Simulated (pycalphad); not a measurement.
An equivalent pycalphad script:

```python
from pycalphad import Database, equilibrium, calculate, variables as v
import numpy as np
db = Database('COST507.tdb')
comps = ['AL', 'ZN', 'SN', 'VA']
phases = ['BCT_A5', 'FCC_A1', 'HCP_ZN', 'LIQUID']
eq = equilibrium(db, comps, phases, {v.X('ZN'): 0.0057, v.X('SN'): 0.0322, v.T: np.arange(1100, 349, -40), v.P: 101325, v.N: 1}, output=['HM', 'SM'])
```

Computed with pycalphad from the COST 507 light-alloy database (1999), at 1 atm. The data set is of 1999 and partly superseded. Amounts are mole fractions of atoms.

Results at three of the temperatures:

```
T = 1100.00 K, P = 101325 Pa, N = 1 mol of atoms
G = -52474 J/mol, H = 34706 J/mol, S = 79.26 J/(mol K)  (SER reference)
chemical potentials (J/mol): Al -50515, Zn -108944, Sn -101022
phase             fraction      x(Al)      x(Zn)      x(Sn)
LIQUID              1.0000     0.9621     0.0057     0.0322
```

```
T = 900.00 K, P = 101325 Pa, N = 1 mol of atoms
G = -37277 J/mol, H = 23433 J/mol, S = 67.46 J/(mol K)  (SER reference)
chemical potentials (J/mol): Al -35893, Zn -80354, Sn -71007
phase             fraction      x(Al)      x(Zn)      x(Sn)
LIQUID              0.5406     0.9335     0.0081     0.0584
FCC_A1              0.4594     0.9958     0.0028     0.0014
```

```
T = 420.00 K, P = 101325 Pa, N = 1 mol of atoms
G = -12829 J/mol, H = 3166 J/mol, S = 38.08 J/(mol K)  (SER reference)
chemical potentials (J/mol): Al -12456, Zn -23369, Sn -22120
phase             fraction      x(Al)      x(Zn)      x(Sn)
FCC_A1              0.9677     0.9941     0.0059   3.75e-06
BCT_A5              0.0323     0.0031    0.00094     0.9959
```

Changes of the phase set, refined by bisection:

```json
[
 {"T (K)": "912.8", "phases above": "liquid", "phases below": "fcc + liquid"},
 {"T (K)": "498.6", "phases above": "fcc + liquid", "phases below": "bct (Sn) + fcc + liquid"},
 {"T (K)": "498.2", "phases above": "bct (Sn) + fcc + liquid", "phases below": "bct (Sn) + fcc"}
]
```

FCC_A1 is fcc; BCT_A5 is bct (Sn).
